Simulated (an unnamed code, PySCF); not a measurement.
Sn(H)(Me)(NH2)2 (CH8N2Sn), SMILES [SnH]([NH2])([NH2])[CH3].

Geometry: B3LYP-D3(BJ)/def2-SVP. The structure was generated by enumeration; whether it is a known compound was not checked. The def2 effective core potentials stand for the cores of Sn; spin–orbit coupling is left out. The values are those of a single conformer.

Vertical ionisation energy (IE) and electron affinity (EA) in eV. Rows of orbital energies are one-electron estimates. Where ΔSCF, EOM or ADC give a negative EA the extra electron is unbound and the value depends on the basis.

| level | IE | EA |
|---|---|---|
| −ε(HOMO), −ε(LUMO), HF/def2-TZVP (PySCF) | 10.13 | -2.64 |
| −ε(HOMO), −ε(LUMO), PBE/def2-TZVP (PySCF) | 5.29 | 0.86 |
| ΔSCF, PBE0/def2-SVPD (unnamed code), final states of multiplicity 2 and 2 | 8.66 | -1.04 |
| ΔSCF, PBE/def2-SVPD (unnamed code), final states of multiplicity 2 and 2 | ___ | ___ |

Question: What belongs in the gaps? (An estimate is asked for; the answer gives what the named calculation found.)

Answer: 
- ΔSCF, PBE/def2-SVPD (unnamed code), final states of multiplicity 2 and 2, IE: 8.42
- ΔSCF, PBE/def2-SVPD (unnamed code), final states of multiplicity 2 and 2, EA: -0.87

Question: What vertical singlet–triplet gap does ΔSCF give with PBE0/def2-SVPD (unnamed code) and with PBE/def2-SVPD (unnamed code)? (Estimate from the structure and the level; the computed values follow.)

Answer: 4.80 and 4.42 eV (triplet above singlet where positive).
